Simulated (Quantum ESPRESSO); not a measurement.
# An isovalent swap in RbBr: field gradients

Host, cell and atoms relaxed with PBE and no dispersion term (field gradients by a PBE PAW density (pw.x of a modified build of Quantum ESPRESSO, JTH datasets) with the all-electron reconstruction of Petrilli and co-workers, 20 Ha, k-mesh 3×3×3 through Γ):

| site | site symmetry | Vzz (10²¹ V/m²) | η_Q | ∣C_Q∣ (MHz) |
|---|---|---|---|---|
| Rb (atoms 1, 3, 5, 7) | m-3m | 0 | – | 0 (⁸⁵Rb) |
| Br (atoms 2, 4, 6, 8) | m-3m | 0 | – | 0 (⁷⁹Br) |

Its cell: a = b = c = 7.0438 Å, α = β = γ = 90.00°.

Changed cell (atom 1 is the new one; 20 Ha, k-mesh 4×4×4 through Γ):

```xyz
8
Lattice="7.1739 0.0000 0.0000 0.0000 7.1739 0.0000 0.0000 0.0000 7.1739" Properties=species:S:1:pos:R:3 pbc="T T T"
Cs     0.0000     0.0000     0.0000
Br     3.5869     0.0000     0.0000
Rb     0.0000     3.5869     3.5869
Br     3.5869     3.5869     3.5869
Rb     3.5869     0.0000     3.5869
Br     0.0000     0.0000     3.5869
Rb     3.5869     3.5869     0.0000
Br     0.0000     3.5869     0.0000
```
The cell was made here from a computed Materials Project entry: one of 4 Rb replaced by Cs, cell and atoms relaxed (PBE without dispersion, pw.x of Quantum ESPRESSO, symmetry kept). The parent is RbBr in Fm-3m; whether this form has been observed was not checked. The swapped cell is a model, not a known phase. Stability against distortions was not tested.

Quadrupole moments taken as inputs (sizes, barn, from the tables of PySCF and pymatgen): ⁸⁵Rb 0.276, ⁷⁹Br 0.313, ¹³³Cs 0.00343.

Principal values are ordered |Vxx| ≤ |Vyy| ≤ |Vzz|, η = (Vxx − Vyy)/Vzz, and C_Q = eQVzz/h is given by its size. Cores are frozen. Against all-electron runs on small test molecules, this scheme's |Vzz| missed by −5 % on Br. Static lattice: thermal averaging is not included.

Q: What do the sites of the changed cell show?

A: 
| site | distance to atom 1 (Å) | Vzz (10²¹ V/m²) | η_Q | ∣C_Q∣ (MHz) |
|---|---|---|---|---|
| Cs (atom 1) | – | 0 | – | 0 |
| Br1 (atoms 2, 6, 8) | 3.59 | -2.51 | 0.00 | 19.0 |
| Rb (atoms 3, 5, 7) | 5.07 | under 0.2 | – | under 1.3 |
| Br2 (atom 4) | 6.21 | 0 | – | 0 |
The swap repeats in every cell, so this is an ordered compound and not a dilute impurity.
